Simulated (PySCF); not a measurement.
Gas-phase reaction: Al2H6 + 2 N → 2 Al + 2 NH3

Energies from PySCF, thermal terms from the rigid-rotor harmonic-oscillator model, ideal gas at 1 bar. † marks an energy on the PBE0/def2-TZVP geometry and frequencies; other levels use their own. MP2 freezes the core. 6-31G* has spherical d functions here. Open shells (unrestricted): N (multiplicity 4), Al (multiplicity 2); the rest are closed-shell singlets. Spin-orbit splitting is ignored; it lowers the true energy and changes the entropy of Al. B3LYP is the form with VWN-RPA correlation. Al2H6: computed as isolated molecules; such fragments, hydroxides, amides, oligomers or adducts are transient or little studied in the gas. MP2 isn't extrapolated to the basis-set limit.

```csv
level,"ΔH°(298 K), kJ"
B3LYP/def2-TZVP†,-507
HF/6-31G*,___
M06-2X/def2-TZVP†,-477
MP2/def2-SVP†,-385
PBE/def2-SVP,-538
PBE/def2-TZVP†,___
PBE0/def2-QZVP†,-516
PBE0/def2-SVP†,-469
LDA/def2-TZVP†,-651
ωB97M-V/def2-TZVP†,___
ωB97X-V/def2-TZVP†,___
```

Question: Fill in the missing entries.

Answer: 
- HF/6-31G*, ΔH°(298 K), kJ: -19
- PBE/def2-TZVP†, ΔH°(298 K), kJ: -572
- ωB97M-V/def2-TZVP†, ΔH°(298 K), kJ: -474
- ωB97X-V/def2-TZVP†, ΔH°(298 K), kJ: -453
